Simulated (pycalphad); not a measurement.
CALPHAD calculation (pycalphad, COST 507 light-alloy database (1999)), 1 atm. No gas phase is included, though pure Zn would boil below 1450 K. These are 1990s assessments: newer ones move some temperatures and phases. Diffusion is slow at the low end, where real alloys seldom reach equilibrium.

Molar enthalpy of Cu-0.1749Zn (wt.%) in equilibrium (SER reference):

```tsv
T (K)	H (kJ/mol)	phases
1450	45.40	liquid
1390	43.52	liquid
1370	42.89	liquid
1350	29.02	fcc
1330	28.43	fcc
1270	26.65	fcc
1210	24.88	fcc
1150	23.13	fcc
1090	21.39	fcc
1030	19.66	fcc
970	17.95	fcc
910	16.25	fcc
850	14.56	fcc
790	12.90	fcc
730	11.24	fcc
670	9.61	fcc
610	7.99	fcc
550	6.40	fcc
490	4.82	fcc
430	3.27	fcc
370	1.74	fcc
```

Cooling from 1370 K to 1350 K, across the freezing range, releases 13.9 kJ/mol, or 218 J/g. The slope is 31 J/(mol K) in the liquid and 30 J/(mol K) just below the solidus, where it includes any heat of precipitation. Liquidus 1357 K, solidus 1357 K. Changes were sought between steps of 20 K, so a narrower field can be missed.
